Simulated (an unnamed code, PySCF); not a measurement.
Some isomers of C$_{6}$H$_{11}$, charge -1, singlet:

A. C/C=C\[C-](C)C
B. C/C=[C-]\CCC
C. C/C=C(\C)[CH-]C
D. [CH2-]/C=C(\C)CC

Quantity: relative energy (0 K, with B3LYP-D3(BJ) harmonic zero-point energies from PySCF), kJ/mol. Geometries: B3LYP-D3(BJ)/def2-TZVP minima from the unnamed code, one conformer each, not searched for the lowest. Cores are frozen in the correlated levels unless marked. Spin-orbit coupling is left out. No relativistic terms. Basis-set limits of correlation are two-point, X^-3; Hartree-Fock from the larger set. The bracket is a focal-point correction in the basis named. Anions need diffuse functions, which plain sets lack and def2-D sets hold few of. Values are relative to the lowest entry of each level; other isomers of the formula, not listed, may lie lower.

|  | BLYP-D3(BJ)/def2-TZVPD (unnamed code + dftd3) | r2SCAN-D3(BJ)/def2-TZVPD (unnamed code + dftd3) | B3LYP/def2-TZVPD (unnamed code) | RI-MP2/CBS(aug-cc-pVTZ,aug-cc-pVQZ)+[CCSD(T)-MP2]/aug-cc-pVTZ (unnamed code) |
|---|---|---|---|---|
| A | 19.4 | 17.8 | 18.2 | [?] |
| B | 96.5 | 94.8 | 90.4 | [?] |
| C | 32.8 | 29.1 | 32.1 | [?] |
| D | 0.0 | 0.0 | 0.0 | [?] |

### Question
What belongs in the gaps?

### Answer

- A, RI-MP2/CBS(aug-cc-pVTZ,aug-cc-pVQZ)+[CCSD(T)-MP2]/aug-cc-pVTZ (unnamed code): 22.6
- B, RI-MP2/CBS(aug-cc-pVTZ,aug-cc-pVQZ)+[CCSD(T)-MP2]/aug-cc-pVTZ (unnamed code): 82.9
- C, RI-MP2/CBS(aug-cc-pVTZ,aug-cc-pVQZ)+[CCSD(T)-MP2]/aug-cc-pVTZ (unnamed code): 34.6
- D, RI-MP2/CBS(aug-cc-pVTZ,aug-cc-pVQZ)+[CCSD(T)-MP2]/aug-cc-pVTZ (unnamed code): 0.0
